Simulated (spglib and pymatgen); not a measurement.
Space group P4₂/n, origin choice 1 (No. 86); a = 11.108 Å, b = 11.108 Å, c = 5.472 Å, α = 90.00°, β = 90.00°, γ = 90.00°

```tsv
atom	site	symmetry	x	y	z
Zr	8g	1	0.6063	0.0819	0.0334
Zr	8g	1	0.1397	0.0266	0.7786
Zr	8g	1	0.3197	0.2159	0.0070
Ge	8g	1	0.2047	0.0414	0.2868
```

**Question.** List the strongest reflections for Cu Kα radiation (λ = 1.54184 Å).

**Answer.** Simulated powder pattern, Cu Kα, λ = 1.54184 Å (kinematic, ideal powder, no thermal factors, no anomalous dispersion; the 30 strongest lines at most, above 1 %, up to 2θ = 90°):

| 2θ (°) | d (Å) | I/Imax (%) | hkl |
|---|---|---|---|
| 29.12 | 3.067 | 8.5 | (301) |
| 30.23 | 2.956 | 15 | (311)+(131) |
| 33.38 | 2.685 | 100 | (231)+(321) |
| 34.25 | 2.618 | 52 | (330) |
| 34.72 | 2.584 | 72 | (112) |
| 36.16 | 2.484 | 58 | (240)+(420) |
| 36.28 | 2.476 | 16 | (401) |
| 36.61 | 2.454 | 18 | (202) |
| 37.20 | 2.417 | 93 | (411)+(141) |
| 37.53 | 2.397 | 12 | (212)+(122) |
| 38.10 | 2.362 | 15 | (331) |
| 39.86 | 2.262 | 19 | (421)+(241) |
| 40.17 | 2.245 | 41 | (222) |
| 41.02 | 2.201 | 11 | (302) |
| 41.45 | 2.179 | 38 | (510)+(150) |
| 41.85 | 2.159 | 42 | (132)+(312) |
| 44.78 | 2.024 | 18 | (151)+(511) |
| 52.85 | 1.732 | 16 | (611)+(161) |
| 58.78 | 1.571 | 13 | (550)+(710) |
| 58.83 | 1.570 | 19 | (233)+(323) |
| 59.09 | 1.563 | 14 | (352)+(532) |
| 61.38 | 1.510 | 12 | (413)+(143) |
| 61.40 | 1.510 | 11 | (711)+(551) |
| 62.88 | 1.478 | 9.5 | (622)+(262) |
| 63.25 | 1.470 | 8.8 | (423) |
| 66.32 | 1.409 | 7.5 | (371)+(731) |
| 68.60 | 1.368 | 9.0 | (004) |
| 68.92 | 1.362 | 23 | (172)+(552) |
| 69.82 | 1.347 | 7.8 | (820)+(280) |
| 70.10 | 1.342 | 17 | (642)+(462) |

Structure: Materials Project mp-1203324, relaxed with DFT. By spglib and pymatgen, symprec 0.01 Å.
